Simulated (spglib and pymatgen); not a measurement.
**CeTiGe in I4/mmm**

Space group I4/mmm (No. 139); a = b = 4.077 Å, c = 15.824 Å, α = β = γ = 90.00°

```json
[
 {"atom": "Ce", "site": "4e", "symmetry": "4mm", "x": "0.0000", "y": "0.0000", "z": "0.3249"},
 {"atom": "Ti", "site": "4c", "symmetry": "mmm.", "x": "0.0000", "y": "0.5000", "z": "0.0000"},
 {"atom": "Ge", "site": "4e", "symmetry": "4mm", "x": "0.0000", "y": "0.0000", "z": "0.1160"}
]
```

Task: Expand the sites to the full conventional cell.

Result: 12 atoms, in fractional coordinates:

| atom | x | y | z |
|---|---|---|---|
| Ce | 0.0000 | 0.0000 | 0.3249 |
| Ce | 0.0000 | 0.0000 | 0.6751 |
| Ce | 0.5000 | 0.5000 | 0.1751 |
| Ce | 0.5000 | 0.5000 | 0.8249 |
| Ti | 0.0000 | 0.5000 | 0.0000 |
| Ti | 0.0000 | 0.5000 | 0.5000 |
| Ti | 0.5000 | 0.0000 | 0.0000 |
| Ti | 0.5000 | 0.0000 | 0.5000 |
| Ge | 0.0000 | 0.0000 | 0.1160 |
| Ge | 0.0000 | 0.0000 | 0.8840 |
| Ge | 0.5000 | 0.5000 | 0.3840 |
| Ge | 0.5000 | 0.5000 | 0.6160 |

The structure is the DFT-relaxed one (GGA, GGA+U or r2SCAN) of Materials Project entry mp-1077736. Worked out with spglib and pymatgen to 0.01 Å.
